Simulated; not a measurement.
Unnamed-code run on a (100) slab of HfB2 (cut from a parent of space group no. 191; 9 atoms in the cell): self-consistent single point.

Level of theory: PBE (plane waves, PAW; the unnamed code).

```
CELL_PARAMETERS angstrom
      3.14942     0.00000     0.00000
      0.00000     3.49044     0.00000
      0.00000     0.00000    21.27328
ATOMIC_POSITIONS crystal
  Hf 0.25000 0.00000 0.37179
  B  0.75000 0.50000 0.32905
  B  0.75000 0.50000 0.41452
  Hf 0.75000 0.00000 0.50000
  B  0.25000 0.50000 0.45726
  B  0.25000 0.50000 0.54274
  Hf 0.25000 0.00000 0.62821
  B  0.75000 0.50000 0.58548
  B  0.75000 0.50000 0.67095
```

Reference input (self-consistent single point, DFT, PBE, plane waves, default PAW files): basis.ecutwfc = 420 eV; kpoints.mp_grid.grid = 10 9 1; hamiltonian.xc = pbe; hamiltonian.pseudopotentials = {kind: paw} (the program's default PAW files); scf.occupations.method = gaussian; scf.occupations.width = 0.1 eV. This run's input differs from it in these lines:

Input for the unnamed code:
```diff
@@ -19,3 +19,3 @@
 kpoints:
-  mp_grid: { grid: [10, 9, 1] }
+  mp_grid: { grid: [9, 8, 1] }
 hamiltonian:
```

Output (repeated stretches shortened):

```
SCF iter   1: F=—  HF=-48102.511812 eV  |F-HF|=—  |Δ(HF+E_count)|=         —  Δρ=4.80e-3  dr2=3.74e-1  ethr=1.77e-3  ⟨swp⟩=7.9  Hψ=6340  notcnv=0  defer=11
all-band conjugate gradients solve this SCF's bands
preconditioner: auto → LDOS
SCF iter   2: F=—  HF=-48102.486105 eV  |F-HF|=—  |Δ(HF+E_count)|=   2.57e-2  Δρ=2.60e-3  dr2=1.97e-2  ethr=3.90e-4  ⟨swp⟩=2.0  Hψ=1961  notcnv=0  defer=73
   [... lines left out ...]
SCF iter   5: F=—  HF=-48102.485171 eV  |F-HF|=—  |Δ(HF+E_count)|=   7.06e-5  Δρ=7.90e-5  dr2=3.88e-5  ethr=9.85e-7  ⟨swp⟩=2.1  Hψ=2275  notcnv=0  defer=73
SCF iter   6: F=—  HF=-48102.485335 eV  |F-HF|=—  |Δ(HF+E_count)|=   1.64e-4  Δρ=2.78e-5  dr2=2.53e-6  ethr=4.05e-8  ⟨swp⟩=3.0  Hψ=2775  notcnv=0  defer=73
SCF iter   7: F=—  HF=-48102.485337 eV  |F-HF|=—  |Δ(HF+E_count)|=   1.86e-6  Δρ=8.67e-6  dr2=1.82e-7  ethr=2.63e-9  ⟨swp⟩=2.0  Hψ=2498  notcnv=0  defer=73
SCF iter   8: F=-48102.485337 eV  HF=-48102.485337 eV  |F-HF|=2.44e-8  |Δ(HF+E_count)|=   2.24e-7  Δρ=2.21e-6  dr2=1.69e-8  ethr=1.04e-10  ⟨swp⟩=14.4  Hψ=7951  notcnv=0
SCF 1 converged in 8 iterations: F = -48102.485337 eV  dr2 = 1.69e-8
Free energy (F): -48102.485337 eV
Internal energy: -48102.462325 eV  (E = F + TS)
E sigma→0 (E₀):  -48102.473831 eV
Entropy (-TS):   -0.023012 eV (-2.557 meV/atom)
Fermi energy:    4.400227 eV
--- Forces (eV/Å), atoms counted from 1 ---
  atom   1  Hf     0.00000000     0.00000000    -1.79760043
  atom   2  B      0.00000000     0.00000000     1.55572028
  atom   3  B      0.00000000     0.00000000    -0.14290652
  atom   4  Hf     0.00000000     0.00000000     0.00000000
  atom   5  B      0.00000000     0.00000000     0.04775350
  atom   6  B      0.00000000     0.00000000    -0.04775350
  atom   7  Hf     0.00000000     0.00000000     1.79760043
  atom   8  B      0.00000000     0.00000000     0.14290652
  atom   9  B      0.00000000     0.00000000    -1.55572028
--- Stress (GPa, compression-positive) ---
       -3.680412       0.000000       0.000000
        0.000000      -4.467285       0.000000
        0.000000       0.000000      -0.737633
  P = ⅓ Tr σ = -2.9618 GPa (-29.618 kbar)
  The stress holds the Pulay correction. Without it, at fixed plane waves, as pw.x and ABINIT print it: P = -3.0292 GPa
```

The run converged in 8 iterations. Against the reference run the free energy rises by 2.2 meV/atom and the largest force goes from 1.785 to 1.798 eV/Å.

The starting cell has typed, rounded lattice constants, without a prior relaxation at this level. The slab is cut from that crystal, and its faces are unrelaxed. Its lattice was rescaled by up to half a per cent. Spin-orbit coupling is off. Spin polarisation is off, though cut faces can carry moments; the slab shows no gap. Forces in this geometry exceed 1 eV/Å.
